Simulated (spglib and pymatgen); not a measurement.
## Ti3Os in Fm-3m

Space group Fm-3m (No. 225); a = 6.318 Å, b = 6.318 Å, c = 6.318 Å, α = 90.00°, β = 90.00°, γ = 90.00°

```csv
atom,site,symmetry,x,y,z
Ti,8c,-43m,0.2500,0.2500,0.2500
Ti,4b,m-3m,0.5000,0.5000,0.5000
Os,4a,m-3m,0.0000,0.0000,0.0000
```

All Ti atoms are moved by 0.15 Å along [111], the rest is kept.

### Question
Which space group has the crystal after this change?

### Answer
Trigonal, point group 3m (order 6, from 48), Pearson symbol hR4. Sites in one of the equivalent settings:

Space group R3m, hexagonal axes (No. 160); a = b = 4.4675 Å, c = 10.9430 Å, α = β = 90.00°, γ = 120.00°

| atom | site | symmetry | x | y | z |
|---|---|---|---|---|---|
| Ti | 3a | 3m | 0.0000 | 0.0000 | 0.7363 |
| Ti | 3a | 3m | 0.0000 | 0.0000 | 0.2363 |
| Ti | 3a | 3m | 0.0000 | 0.0000 | 0.4863 |
| Os | 3a | 3m | 0.0000 | 0.0000 | 0.0000 |

Structure: Materials Project mp-865899, relaxed with DFT. Analysis: spglib and pymatgen, 0.01 Å.
